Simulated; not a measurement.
```cif
data_Rh4Si8
_chemical_formula_sum 'Rh4 Si8'
_space_group_name_H-M_alt 'Fm-3m'
_space_group_IT_number 225
_space_group_name_Hall '-F 4 2 3'
_cell_length_a 5.64215
_cell_length_b 5.64215
_cell_length_c 5.64215
_cell_angle_alpha 90.000
_cell_angle_beta 90.000
_cell_angle_gamma 90.000
loop_
_atom_site_label
_atom_site_type_symbol
_atom_site_symmetry_multiplicity
_atom_site_Wyckoff_symbol
_atom_site_fract_x
_atom_site_fract_y
_atom_site_fract_z
_atom_site_occupancy
Rh1 Rh 4 a 0.00000 0.00000 0.00000 1
Si1 Si 8 c 0.25000 0.25000 0.25000 1
```

Decompose the zone-centre vibrations into irreducible representations and say which are IR or Raman active.

Point group m-3m, 3 atoms in the primitive cell, 9 modes. Γ = T2g + 2T1u. Acoustic: T1u. IR active: T1u. Raman active: T2g. Silent: none. (Labels as in phonopy's character tables, standard setting.)

Which tensor components does the point group allow?


```
Item                                                                                   Result
------------------------  -------------------------------------------------------------------
Point group                                                                              m-3m
Centre of inversion                                                                       yes
Chiral (Sohncke) group                                                                     no
Spontaneous polarisation                                                            forbidden
Dielectric tensor                                       1 independent; non-zero ε11, ε22, ε33
Piezoelectric tensor                                                                 all zero
Elastic tensor            3 independent; non-zero C11, C12, C13, C22, C23, C33, C44, C55, C66
```

(Cartesian frame: a along x, b in the xy plane; Voigt indices.)

Relaxed structure: r2SCAN, not spin-polarised, no dispersion term. This is a model phase: the elements were set into a structure type, and it need not exist. By spglib and pymatgen, symprec 0.01 Å.
